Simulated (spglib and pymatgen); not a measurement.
```yaml
crystal:
  lattice:
    - [-2.00714, 2.00714, 5.04640]
    - [2.00714, -2.00714, 5.04640]
    - [2.00714, 2.00714, -5.04640]
  atoms:
    - { symbol: Ce, position: [0.00000, 0.00000, 0.00000] }
    - { symbol: Ni, position: [0.25000, 0.75000, 0.50000] }
    - { symbol: Ni, position: [0.75000, 0.25000, 0.50000] }
    - { symbol: As, position: [0.63344, 0.63344, 0.00000] }
    - { symbol: As, position: [0.36656, 0.36656, 0.00000] }
```

Question: Give the reciprocal lattice vectors (with 2π) and the volume of the Brillouin zone.

Answer: rows in 1/Å:
```
0.0000  1.5652  0.6225
1.5652  0.0000  0.6225
1.5652  1.5652  0.0000
```

Zone volume 3.050 Å⁻³.

Question: How many irreducible k-points remain of a Γ-centred 15×15×15 mesh, with time reversal?

Answer: 288 of 3375.

Question: Which high-symmetry points and path would a band plot use?

Answer: Several could match; the one computed here: the path of Hinuma et al. (seekpath, lattice type tI2): Γ–X, X–P, P–N, N–Γ, Γ–M, M–S, S_0–Γ, X–R, G–M.

```csv
point,k1,k2,k3
Γ,0.0000,0.0000,0.0000
X,0.0000,0.0000,0.5000
P,0.2500,0.2500,0.2500
N,0.0000,0.5000,0.0000
M,0.5000,0.5000,-0.5000
S,0.2895,0.7105,-0.2895
S_0,-0.2895,0.2895,0.2895
R,-0.0791,0.0791,0.5000
G,0.5000,0.5000,-0.0791
```

Structure: Materials Project mp-21006, relaxed with DFT. Worked out with spglib and pymatgen to 0.01 Å.
